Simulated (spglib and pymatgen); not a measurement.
SrLiAlF6: a form to analyse

SrLiAlF₆: trigonal, a = 5.0404 Å, b = 5.0404 Å, c = 10.2466 Å, α = 90.00°, β = 90.00°, γ = 120.00°.

Problem. Compute d for (2 3 -1) and (112) and their interplanar angle.

Solution. d(2 3 -1) = 0.997 Å, d(112) = 2.261 Å, angle between normals 32.4°; both lie in the zone [7 -5 -1].

Problem. Compute d for (131) and (233) and their interplanar angle.

Solution. d(131) = 1.202 Å, d(233) = 0.961 Å, angle between normals 13.4°; both lie in the zone [6 -1 -3].

Problem. Compute d for (312) and (311) and their interplanar angle.

Solution. d(312) = 1.178 Å, d(311) = 1.202 Å, angle between normals 6.6°; both lie in the zone [-1 3 0].

Coordinates from mp-6591 of the Materials Project (computed, not measured). Worked out with spglib and pymatgen to 0.01 Å.
